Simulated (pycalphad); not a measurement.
Computed with pycalphad from the COST 507 light-alloy database (1999), at 1 atm. The database dates from 1999; later assessments differ in places, in temperatures and in the compounds included. Diffusion is slow at the low end, where real alloys seldom reach equilibrium.

## Ti-57Ta (at.%): equilibrium cooling sequence

| T (K) | phases above | phases below |
|---|---|---|
| 2621.4 | LIQUID | BCC_A2 + LIQUID |
| 2407.4 | BCC_A2 + LIQUID | BCC_A2 |
| 853.7 | BCC_A2 | BCC_A2 + HCP_A3 |

Changes were sought between steps of 75 K, so a narrower field can be missed.

BCC_A2 is bcc; HCP_A3 is hcp.
